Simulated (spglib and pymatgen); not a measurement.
La$_{2}$NiO$_{4}$ structure problem

La2NiO4: tetragonal, a = 5.6079 Å, b = 5.6079 Å, c = 12.4232 Å, α = 90.00°, β = 90.00°, γ = 90.00°.

Compute d for (1 -2 3) and (1 1 -2) and their interplanar angle.

d(1 -2 3) = 2.145 Å, d(1 1 -2) = 3.342 Å, angle between normals 120.4°; both lie in the zone [153].

Give the spacings of the planes (-2 3 1) and (1 2 -1) and the angle between them.

d(-2 3 1) = 1.543 Å, d(1 2 -1) = 2.458 Å, angle between normals 62.7°; both lie in the zone [-5 -1 -7].

Compute d for (211) and (-1 3 -1) and their interplanar angle.

d(211) = 2.458 Å, d(-1 3 -1) = 1.756 Å, angle between normals 83.7°; both lie in the zone [-4 1 7].

The structure is the DFT-relaxed one (GGA, GGA+U or r2SCAN) of Materials Project entry mp-21874. (spglib and pymatgen; tolerance 0.01 Å.)
